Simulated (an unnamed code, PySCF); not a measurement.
Gas-phase reaction in SMILES: C[Si](F)(F)F -> [CH3] (CH3) + F[Si](F)F (the C-Si bond at the site shown breaks; other sites are not compared here)
Structures are relaxed separately at B3LYP-D3(BJ)/def2-TZVP in the unnamed code. Frequencies are from the unnamed code or PySCF.
Geometry of the first species:
```
Si
F 1 1.5847
F 1 1.5847 2 107.11
F 1 1.5847 2 107.11 3 114.64
C 1 1.8327 2 111.74 3 -122.68
H 5 1.0910 1 110.56 2 -60.00
H 5 1.0910 6 108.36 1 -121.31
H 5 1.0910 6 108.36 7 -117.39
```

Property: bond dissociation energy (0 K, with B3LYP-D3(BJ) harmonic zero-point energies), in kcal/mol. Valence correlation only, unless marked. UHF or UKS for open shells. No spin-orbit coupling. Non-relativistic. CBS marks a two-point X^-3 extrapolation of the correlation energy; Hartree-Fock from the larger set. [CCSD(T)-MP2]/basis is that difference in the basis named.

```
level                                                                 program  bond dissociation energy (kcal/mol)  minus last row
-------------------------------------------------------------  --------------  -----------------------------------  --------------
SVWN5/def2-TZVPD                                                      unnamed                                111.7             9.5
r2SCAN/def2-TZVPD                                                     unnamed                                 93.4            -8.8
r2SCANh/def2-TZVPD                                                    unnamed                                 93.8            -8.4
LC-wPBE/def2-TZVPD                                                    unnamed                                 96.6            -5.6
B2GP-PLYP-D3(BJ)/def2-TZVPD                                   unnamed + dftd3                                 98.8            -3.4
RPA@PBE/cc-pV(T+d)Z                                                   unnamed                                 96.3            -5.9
SCS-MP2/6-31G*                                                        unnamed                                100.3            -1.9
CCSD/6-31G*                                                           unnamed                                 98.3            -3.9
CCSD(T) with core electrons (1s frozen past Ne)/cc-pwCVTZ             unnamed                                100.8            -1.4
RI-MP2/CBS(cc-pV(T+d)Z,cc-pV(Q+d)Z)+[CCSD(T)-MP2]/cc-pV(T+d)Z         unnamed                                102.2             0.0
```
